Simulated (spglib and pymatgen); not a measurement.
```
CELL_PARAMETERS angstrom
      5.91565     0.00000     0.00000
      0.00000     5.60510     0.00000
     -1.78203     0.00000     7.86972
ATOMIC_POSITIONS crystal
  Tm 0.34560 0.80170 0.31410
  Tm 0.65440 0.30170 0.68590
  Hf 0.18730 0.79230 0.77430
  Hf 0.81270 0.29230 0.22570
  F  0.54060 0.60520 0.52230
  F  0.45940 0.10520 0.47770
  F  0.07410 0.06730 0.23090
  F  0.92590 0.56730 0.76910
  F  0.05120 0.54900 0.24110
  F  0.94880 0.04900 0.75890
  F  0.54360 0.50990 0.21110
  F  0.45640 0.00990 0.78890
  F  0.24390 0.80210 0.02530
  F  0.75610 0.30210 0.97470
  F  0.13270 0.79760 0.52220
  F  0.86730 0.29760 0.47780
  F  0.61840 0.99850 0.21710
  F  0.38160 0.49850 0.78290
```

Q: Convert this structure to an XYZ file.

A: 
```xyz
18
Lattice="5.9157 0.0000 0.0000 0.0000 5.6051 0.0000 -1.7820 0.0000 7.8697" Properties=species:S:1:pos:R:3 pbc="T T T"
Tm     1.4847     4.4936     2.4719
Tm     2.6489     1.6911     5.3978
Hf    -0.2718     4.4409     6.0935
Hf     4.4054     1.6384     1.7762
F      2.2672     3.3922     4.1104
F      1.8664     0.5897     3.7594
F      0.0269     0.3772     1.8171
F      4.1067     3.1798     6.0526
F     -0.1268     3.0772     1.8974
F      4.2604     0.2746     5.9723
F      2.8396     2.8580     1.6613
F      1.2941     0.0555     6.2084
F      1.3977     4.4959     0.1991
F      2.7359     1.6933     7.6706
F     -0.1456     4.4706     4.1096
F      4.2792     1.6681     3.7602
F      3.2714     5.5967     1.7085
F      0.8623     2.7941     6.1612
```

Structure: Materials Project mp-1207968, relaxed with DFT. (spglib and pymatgen; tolerance 0.01 Å.)
